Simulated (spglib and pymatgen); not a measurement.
## Ag$_{5}$(PbO$_{3}$)$_{2}$ structure problem

The cell below is in an arbitrary setting: basis, origin, orientation and order of atoms are not standard.

```
Ag5(PbO3)2
1.0
    2.24318    -7.24998    -6.98641
   -3.18840   -10.40836    -5.45283
    5.07201     1.07359    -7.10065
Ag O Pb
5 6 2
Cartesian
  3.47378 -13.01906 -15.16328
  2.35219  -9.39407 -11.67008
 -1.68184 -10.80194  -7.69679
  1.31422  -9.05978  -8.54271
  1.41039  -4.72668  -5.39334
  1.61994 -12.57208 -12.41482
  4.82714 -11.41571 -15.46172
  0.72460 -10.11127 -10.51761
  2.12040 -14.62249 -14.86484
  3.97975  -8.67695 -12.82254
  3.08442  -6.21614 -10.92533
  0.56393 -12.34757 -10.44860
 -0.93153  -7.51423  -5.79097
```

Question: What is the symmetry of this crystal? Give space group, standard cell and sites.

Answer: Trigonal, point group -3m, Pearson symbol hP13; the primitive cell holds 13 atoms. Sites, in one of the equivalent choices of origin:

Space group P-31m (No. 162); a = 5.9555 Å, b = 5.9555 Å, c = 6.4676 Å, α = 90.00°, β = 90.00°, γ = 120.00°

| atom | site | symmetry | x | y | z |
|---|---|---|---|---|---|
| Ag | 2e | 3.m | 0.0000 | 0.0000 | 0.2242 |
| Ag | 3f | ..2/m | 0.0000 | 0.5000 | 0.0000 |
| Pb | 2d | 3.2 | 0.3333 | 0.6667 | 0.5000 |
| O | 6k | ..m | 0.3778 | 0.3778 | 0.6923 |

The structure is the DFT-relaxed one (GGA, GGA+U or r2SCAN) of Materials Project entry mp-22286. Analysis: spglib and pymatgen, 0.01 Å.
